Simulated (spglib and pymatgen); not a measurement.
Film: BaTaSe3, P6₃/mmc (No. 194), a = b = 7.2784 Å, c = 5.9259 Å, α = β = 90.00°, γ = 120.00°.

Substrate: Cu, Fm-3m (No. 225), a = b = c = 3.5774 Å, α = β = γ = 90.00°; face (001).

**Question.** Find a small coincidence cell for low-index faces of BaTaSe3 on Cu (001), and its misfit.

**Answer.** This is not unique; one that fits is lattice matching after Zur and McGill, cells up to 250 Å², about 3 % in length and 1 % in angle, strain as put on the film; geometry alone, chemistry at the interface ignored.

```json
[
 {"film face": "(001)", "film meshes": "4", "substrate meshes": "28", "area (Å²)": "179.2", "side 1 (Å)": "7.15", "side 2 (Å)": "25.04", "angle (°)": "90.0", "strain 1 (%)": "-1.7", "strain 2 (%)": "-0.7"},
 {"film face": "(100)", "film meshes": "3", "substrate meshes": "20", "area (Å²)": "128.0", "side 1 (Å)": "7.15", "side 2 (Å)": "17.89", "angle (°)": "90.0", "strain 1 (%)": "-1.7", "strain 2 (%)": "+0.6"},
 {"film face": "(110)", "film meshes": "3", "substrate meshes": "35", "area (Å²)": "224.0", "side 1 (Å)": "13.62", "side 2 (Å)": "17.71", "angle (°)": "68.2", "strain 1 (%)": "-2.2", "strain 2 (%)": "+2.3"},
 {"film face": "(101)", "film meshes": "none", "substrate meshes": "–", "area (Å²)": "–", "side 1 (Å)": "–", "side 2 (Å)": "–", "angle (°)": "–", "strain 1 (%)": "–", "strain 2 (%)": "–"}
]
```

Cu: Coordinates from mp-30 of the Materials Project (computed, not measured).

Coordinates from mp-1078588 of the Materials Project (computed, not measured). By spglib and pymatgen, symprec 0.01 Å.
